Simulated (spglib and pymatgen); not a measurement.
# HoVO₄: a form to analyse

A powder of HoVO$_{4}$ is tetragonal.

Simulated powder pattern, Mo Kα, λ = 0.71073 Å (kinematic, ideal powder, no thermal factors, no anomalous dispersion; the 18 strongest lines at most, above 1 %, up to 2θ = 45°):

| 2θ (°) | I/Imax (%) |
|---|---|
| 8.94 | 32 |
| 13.68 | 100 |
| 13.72 | 8.8 |
| 14.71 | 15 |
| 16.34 | 21 |
| 18.65 | 17 |
| 20.16 | 8.0 |
| 21.39 | 13 |
| 22.05 | 33 |
| 23.18 | 14 |
| 25.03 | 20 |
| 27.02 | 32 |
| 27.56 | 14 |
| 34.05 | 8.7 |
| 34.38 | 14 |
| 37.05 | 6.3 |
| 40.06 | 8.2 |
| 43.17 | 6.6 |

Problem. Index the lines and give the lattice centring and cell parameters.

Solution. Centring I, a = b = 5.002 Å, c = 11.107 Å, α = β = γ = 90.00°. Lines: 8.94° (101), 13.68° (112), 13.72° (103), 14.71° (004), 16.34° (200), 18.65° (211)+(121), 20.16° (105), 21.39° (123)+(213), 22.05° (204), 23.18° (220), 25.03° (116), 27.02° (132)+(312), 27.56° (224), 34.05° (208), 34.38° (316)+(136), 37.05° (420)+(240), 40.06° (244)+(424), 43.17° (512)+(152). The structure behind the pattern has space group I4₁/a, origin choice 1 (No. 88); the lines alone need not fix it.

Coordinates from mp-1095454 of the Materials Project (computed, not measured). (spglib and pymatgen; tolerance 0.01 Å.)
